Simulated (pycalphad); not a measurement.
CALPHAD calculation (pycalphad, COST 507 light-alloy database (1999)), 1 atm. These are 1990s assessments: newer ones move some temperatures and phases. Amounts are mole fractions of atoms.

Task: Give the equilibrium state of Cu-89.67Zn (wt.%) at 690 K.

Result: hcp, fraction 0.814, with 87.7 Zn wt.%; hcp (Zn), fraction 0.186, with 98.2 Zn wt.%.

Task: Give the equilibrium state of Cu-89.67Zn (wt.%) at 710 K.

Result: 
```
T = 710.00 K, P = 101325 Pa, N = 1 mol of atoms
G = -39074 J/mol, H = 10049 J/mol, S = 69.19 J/(mol K)  (SER reference)
chemical potentials (J/mol): Cu -71085, Zn -35279
phase             fraction      x(Cu)      x(Zn)
HCP_A3              0.7663     0.1319     0.8681
LIQUID              0.2337     0.0210     0.9790
```

HCP_A3 is hcp. In Cu-Zn the hcp model also describes the ε phase near CuZn₄.
